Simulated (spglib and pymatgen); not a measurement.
## KCr5S8: a form to analyse

Space group C2/m (No. 12); a = 17.9809 Å, b = 3.4935 Å, c = 8.7044 Å, α = 90.00°, β = 105.45°, γ = 90.00°

| atom | site | symmetry | x | y | z |
|---|---|---|---|---|---|
| K | 2d | 2/m | 0.0000 | 0.5000 | 0.5000 |
| Cr | 4i | m | 0.2958 | 0.0000 | 0.6649 |
| Cr | 4i | m | 0.3420 | 0.0000 | 0.0285 |
| Cr | 2a | 2/m | 0.0000 | 0.0000 | 0.0000 |
| S | 4i | m | 0.2374 | 0.0000 | 0.1553 |
| S | 4i | m | 0.1709 | 0.0000 | 0.4870 |
| S | 4i | m | 0.0840 | 0.0000 | 0.8251 |
| S | 4i | m | 0.0770 | 0.5000 | 0.1475 |

Task: Which lines does a powder of this crystal give with neutron radiation (λ = 1.5401 Å)?

Result: Simulated powder pattern, neutron, λ = 1.5401 Å (kinematic, ideal powder, no thermal factors, coherent scattering alone; the 30 strongest lines at most, above 1 %, up to 2θ = 90°):

```json
[
 {"2θ (°)": "10.53", "d (Å)": "8.390", "I/Imax (%)": "27", "hkl": "(001)"},
 {"2θ (°)": "12.56", "d (Å)": "7.037", "I/Imax (%)": "14", "hkl": "(-2 0 1)"},
 {"2θ (°)": "20.39", "d (Å)": "4.351", "I/Imax (%)": "16", "hkl": "(-4 0 1)"},
 {"2θ (°)": "32.58", "d (Å)": "2.745", "I/Imax (%)": "35", "hkl": "(-6 0 2)"},
 {"2θ (°)": "33.13", "d (Å)": "2.701", "I/Imax (%)": "82", "hkl": "(311)"},
 {"2θ (°)": "34.31", "d (Å)": "2.611", "I/Imax (%)": "44", "hkl": "(-3 1 2)"},
 {"2θ (°)": "35.42", "d (Å)": "2.531", "I/Imax (%)": "18", "hkl": "(601)"},
 {"2θ (°)": "38.33", "d (Å)": "2.346", "I/Imax (%)": "19", "hkl": "(-6 0 3)"},
 {"2θ (°)": "39.30", "d (Å)": "2.290", "I/Imax (%)": "29", "hkl": "(312)"},
 {"2θ (°)": "40.99", "d (Å)": "2.199", "I/Imax (%)": "51", "hkl": "(-3 1 3)"},
 {"2θ (°)": "42.41", "d (Å)": "2.129", "I/Imax (%)": "29", "hkl": "(602)"},
 {"2θ (°)": "46.16", "d (Å)": "1.964", "I/Imax (%)": "34", "hkl": "(-6 0 4)"},
 {"2θ (°)": "47.43", "d (Å)": "1.915", "I/Imax (%)": "51", "hkl": "(313)"},
 {"2θ (°)": "49.47", "d (Å)": "1.840", "I/Imax (%)": "15", "hkl": "(-3 1 4)"},
 {"2θ (°)": "52.32", "d (Å)": "1.747", "I/Imax (%)": "54", "hkl": "(020)"},
 {"2θ (°)": "52.75", "d (Å)": "1.733", "I/Imax (%)": "100", "hkl": "(-9 1 1)"},
 {"2θ (°)": "56.94", "d (Å)": "1.615", "I/Imax (%)": "16", "hkl": "(314)+(-2 2 2)"},
 {"2θ (°)": "59.25", "d (Å)": "1.558", "I/Imax (%)": "30", "hkl": "(-3 1 5)"},
 {"2θ (°)": "60.04", "d (Å)": "1.539", "I/Imax (%)": "16", "hkl": "(-1 1 5)"},
 {"2θ (°)": "63.00", "d (Å)": "1.474", "I/Imax (%)": "23", "hkl": "(-6 2 2)"},
 {"2θ (°)": "64.44", "d (Å)": "1.444", "I/Imax (%)": "13", "hkl": "(12 0 0)"},
 {"2θ (°)": "66.69", "d (Å)": "1.401", "I/Imax (%)": "15", "hkl": "(-6 2 3)"},
 {"2θ (°)": "66.83", "d (Å)": "1.398", "I/Imax (%)": "27", "hkl": "(006)"},
 {"2θ (°)": "69.54", "d (Å)": "1.350", "I/Imax (%)": "27", "hkl": "(622)"},
 {"2θ (°)": "72.31", "d (Å)": "1.305", "I/Imax (%)": "34", "hkl": "(-6 2 4)"},
 {"2θ (°)": "84.53", "d (Å)": "1.145", "I/Imax (%)": "15", "hkl": "(624)"},
 {"2θ (°)": "86.56", "d (Å)": "1.123", "I/Imax (%)": "19", "hkl": "(331)"},
 {"2θ (°)": "87.55", "d (Å)": "1.113", "I/Imax (%)": "18", "hkl": "(12 2 0)"},
 {"2θ (°)": "88.21", "d (Å)": "1.106", "I/Imax (%)": "39", "hkl": "(-9 1 7)"},
 {"2θ (°)": "89.73", "d (Å)": "1.092", "I/Imax (%)": "39", "hkl": "(026)"}
]
```

The structure is the DFT-relaxed one (GGA, GGA+U or r2SCAN) of Materials Project entry mp-12178. By spglib and pymatgen, symprec 0.01 Å.
